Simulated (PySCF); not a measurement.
## From computed data to an observable: oscillator strength and radiative lifetime

Ge(Me)2 (C2H6Ge), SMILES [CH3][Ge][CH3] (connectivity only; charge and spin as stated), neutral, multiplicity 1.

Coordinates come from a PBE-D3(BJ)/def2-SVP optimisation.

TDDFT-M06-2X/def2-SVPD run with PySCF puts the first singlet state with f over 0.02 at 6.02 eV (vertical), with the transition dipole (-1.340, 0.010, 0.000) in atomic units.

Task: Find the oscillator strength, the wavelength and the radiative lifetime that this transition would have in vacuum if emission retraced absorption.

Result: 
|μ|² = 1.7957 au, so |μ| = 3.41 D. ΔE = 6.02/27.211 = 0.2212 hartree. f = (2/3) ΔE |μ|² = 0.265 (the program prints 0.265).
λ = 1239.84/6.02 = 206 nm; ν = 48555 cm⁻¹.
Einstein's coefficient A = 0.6670 ν² f s⁻¹ (ν in cm⁻¹) = 4.2e8 s⁻¹, so τ = 1/A = 2.4 ns. This state is S4; the lower singlets have f = 0.019, 0.000, 0.000. The figure is the radiative limit of this one transition; relaxation, internal conversion, crossing to triplets and a medium change what is measured.
